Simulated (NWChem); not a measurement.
System meant: C$_{3}$H$_{7}$FSi; SMILES C/C=C/[SiH2]F

The following NWChem deck was run.

```
start job
memory heap 200 mb stack 900 mb global 1100 mb
geometry units angstroms noautoz
  C      0.294636     2.936538     0.069872
  C     -0.246739     1.542737     0.200299
  C      0.308771     0.429226    -0.307439
  Si    -0.480511    -1.234005    -0.105645
  F      0.411272    -2.197124     0.846829
  H      1.227052     2.958104    -0.503018
  H      0.485133     3.373421     1.059488
  H     -0.432825     3.593494    -0.425842
  H     -1.178810     1.457904     0.763934
  H      1.242406     0.531311    -0.865456
  H     -0.619173    -1.936261    -1.409375
  H     -1.813067    -1.049533     0.528889
end
basis spherical
  C library def2-svp
  Si library def2-svp
  F library def2-svp
  H library def2-svp
end
dft
  xc pbe0
  iterations 4
  mulliken
end
task dft energy
```

End of the output:

```
    Atom       Charge   Shell Charges
 -----------   ------   -------------------------------------------------------
    1 C    6     6.07   1.96  0.57  0.30  1.90  1.26  0.07
    2 C    6     6.00   1.97  0.61  0.30  1.84  1.18  0.09
    3 C    6     6.25   1.97  0.63  0.34  1.89  1.36  0.06
    4 Si  14    13.44   2.00  1.93  0.64  0.32  5.82  1.26  0.97  0.51
    5 F    9     9.22   1.98  1.02  0.77  3.22  2.24  0.01
    6 H    1     0.96   0.64  0.26  0.07
    7 H    1     0.95   0.63  0.26  0.07
    8 H    1     0.96   0.63  0.26  0.07
    9 H    1     0.97   0.64  0.26  0.07
   10 H    1     0.97   0.63  0.27  0.07
   11 H    1     1.11   0.65  0.43  0.02
   12 H    1     1.11   0.65  0.43  0.02

 center of mass
 --------------
 x =   0.04745004 y =   0.22969458 z =  -0.00286619

 moments of inertia (a.u.)
 ------------------
        1155.931524388930          -0.000000000000          -0.000000000000
          -0.000000000000         136.135226956557           0.000000000000
          -0.000000000000           0.000000000000        1198.959515419818

     Multipole analysis of the density
     ---------------------------------

     L   x y z        total         alpha         beta         nuclear
     -   - - -        -----         -----         ----         -------
     0   0 0 0     -0.000000    -24.000000    -24.000000     48.000000

     1   1 0 0     -0.273217     -0.136609     -0.136609      0.000000
     1   0 1 0     -0.973587     -0.486793     -0.486793      0.000000
     1   0 0 1      0.004606      0.002303      0.002303      0.000000

     2   2 0 0    -29.478043    -41.647917    -41.647917     53.817790
     2   1 1 0     -1.720563      6.679739      6.679739    -15.080040
     2   1 0 1      0.673466     -0.977904     -0.977904      2.629274
     2   0 2 0    -28.387801   -323.390995   -323.390995    618.394190
     2   0 1 1      0.642211     -0.748624     -0.748624      2.139459
     2   0 0 2    -27.520017    -32.773268    -32.773268     38.026519

 ------------------------------------------------------------------------
 dft energy failed                                                                                  0
 ------------------------------------------------------------------------
 ------------------------------------------------------------------------
  current input line :
    28: task dft energy
 ------------------------------------------------------------------------
 ------------------------------------------------------------------------
 This type of error is most commonly associated with calculations not reaching convergence criteria
 ------------------------------------------------------------------------
 For more information see the NWChem manual at https://nwchemgit.github.io

0:dft energy failed:Received an Error in Communication
```

Question: Find the fault in this run and fix the input.

Answer: The run did not converge; its last values are not results. Cause: the SCF was allowed too few iterations. This input runs:
```
start job
memory heap 200 mb stack 900 mb global 1100 mb
geometry units angstroms noautoz
  C      0.294636     2.936538     0.069872
  C     -0.246739     1.542737     0.200299
  C      0.308771     0.429226    -0.307439
  Si    -0.480511    -1.234005    -0.105645
  F      0.411272    -2.197124     0.846829
  H      1.227052     2.958104    -0.503018
  H      0.485133     3.373421     1.059488
  H     -0.432825     3.593494    -0.425842
  H     -1.178810     1.457904     0.763934
  H      1.242406     0.531311    -0.865456
  H     -0.619173    -1.936261    -1.409375
  H     -1.813067    -1.049533     0.528889
end
basis spherical
  C library def2-svp
  Si library def2-svp
  F library def2-svp
  H library def2-svp
end
dft
  xc pbe0
  iterations 150
  mulliken
end
task dft energy
```
It converges to -507.28266 Ha (PBE0/def2-SVP).
